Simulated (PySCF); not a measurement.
Gas-phase reaction: 2 CF3 ⇌ C2F4 + 2 F

Computed with PySCF (xtb for GFN2) and rigid-rotor harmonic-oscillator thermochemistry at 1 bar. Table values come from the NASA 1993 polynomials. After a fit of one offset per element over all species, the range-separated, M06-2X, PBE0/def2-QZVP and CCSD(T)/def2-TZVPP enthalpies, where run, lie to one side of the table for C2F4 (-34 kJ/mol): a fault of the table's entry, another state or a shared error of the levels is possible; this was not checked at source. † marks an energy on the PBE0/def2-TZVP geometry and frequencies; other levels use their own. MP2 freezes the core. Open shells (unrestricted): CF3 (multiplicity 2), F (multiplicity 2); the rest are closed-shell singlets. GFN2 has no spin-polarisation term. Spin-orbit splitting is ignored; it lowers the true energy and changes the entropy of F. MP2 isn't extrapolated to the basis-set limit. The table's entry may be an old estimate for CF3, C2F4 (not checked at source).

```json
[
 {"level": "table", "ΔH°(298 K), kJ": "440.8"},
 {"level": "BLYP/def2-TZVP†", "ΔH°(298 K), kJ": "(withheld)"},
 {"level": "GFN2-xTB", "ΔH°(298 K), kJ": "272.6"},
 {"level": "M06-2X/def2-TZVP†", "ΔH°(298 K), kJ": "(withheld)"},
 {"level": "MP2/def2-SVP†", "ΔH°(298 K), kJ": "(withheld)"},
 {"level": "MP2/def2-TZVPP†", "ΔH°(298 K), kJ": "456.5"},
 {"level": "PBE0/def2-SVP†", "ΔH°(298 K), kJ": "(withheld)"},
 {"level": "LDA/def2-TZVP†", "ΔH°(298 K), kJ": "573.2"},
 {"level": "ωB97X-V/def2-TZVP†", "ΔH°(298 K), kJ": "436.3"}
]
```

Some entries are withheld; supply them.


- BLYP/def2-TZVP†, ΔH°(298 K), kJ: 445.6
- M06-2X/def2-TZVP†, ΔH°(298 K), kJ: 432.7
- MP2/def2-SVP†, ΔH°(298 K), kJ: 448.1
- PBE0/def2-SVP†, ΔH°(298 K), kJ: 454.5
